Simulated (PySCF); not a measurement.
Gas-phase reaction: 2 CuF + 2 CCl3 = 2 CuCl + 2 CCl2 + F2

Method: PySCF energies (xtb for GFN2) plus ideal-gas RRHO corrections (1 bar). 'Table' is the NASA 1993 thermochemical table (part measured, part estimated). † marks an energy on the PBE0/def2-TZVP geometry and frequencies; other levels use their own. MP2 freezes the core. Open shells (unrestricted): CCl3 (multiplicity 2); the rest are closed-shell singlets. GFN2 has no spin-polarisation term. Cu: all electrons, no relativistic terms. MP2 isn't extrapolated to the basis-set limit. The table's entry may be an old estimate for CuF, CCl3, CuCl, CCl2 (not checked at source).

```
level               ΔH°(298 K), kJ
------------------  --------------
table                        525.3
GFN2-xTB                     576.8
HF/def2-TZVP†                529.4
MP2/def2-SVP†                    …
MP2/def2-TZVPP†              532.5
PBE/def2-TZVP†               480.3
PBE0/def2-QZVP†              522.7
PBE0/def2-SVP†                   …
PBE0/def2-TZVP                   …
ωB97X-V/def2-TZVP†               …
```

### Question
What belongs in the gaps?

### Answer

- MP2/def2-SVP†, ΔH°(298 K), kJ: 535.3
- PBE0/def2-SVP†, ΔH°(298 K), kJ: 507.4
- PBE0/def2-TZVP, ΔH°(298 K), kJ: 510.7
- ωB97X-V/def2-TZVP†, ΔH°(298 K), kJ: 507.8
